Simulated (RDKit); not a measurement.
Input for RDKit: MMFF94 on C3H8 (SMILES CCC).

```python
from rdkit import Chem
from rdkit.Chem import AllChem, rdDetermineBonds

blocks = [
'''11

C     0.65053845   -0.83346924    4.66507300
C     0.16119509   -0.27492483    3.33162168
C    -0.68387285    0.98550589    3.49171209
H     1.25284760   -1.73332848    4.52664170
H     1.26291134   -0.10025286    5.19591506
H    -0.19025802   -1.09100939    5.31394287
H    -0.42209212   -1.03916940    2.80939381
H     1.02204711   -0.05789211    2.69218774
H    -1.03147225    1.36087228    2.52770365
H    -1.56412424    0.79017889    4.10910101
H    -0.11248399    1.78179509    3.97517166
''',
]
mol = None
for b in blocks:
    f = Chem.MolFromXYZBlock(b)
    rdDetermineBonds.DetermineBonds(f, charge=0)
    mol = f if mol is None else Chem.CombineMols(mol, f)
Chem.SanitizeMol(mol)
print(Chem.MolToSmiles(Chem.RemoveHs(mol)))
ff = AllChem.MMFFGetMoleculeForceField(mol, AllChem.MMFFGetMoleculeProperties(mol), nonBondedThresh=100.0, ignoreInterfragInteractions=False)
e = ff.CalcEnergy()
print(f'MMFF94 energy {e:.6f} kcal/mol')
```

It printed:

```
CCC
MMFF94 energy -4.714760 kcal/mol
```

The run finished.

Cost: very roughly 0.010 core-seconds.
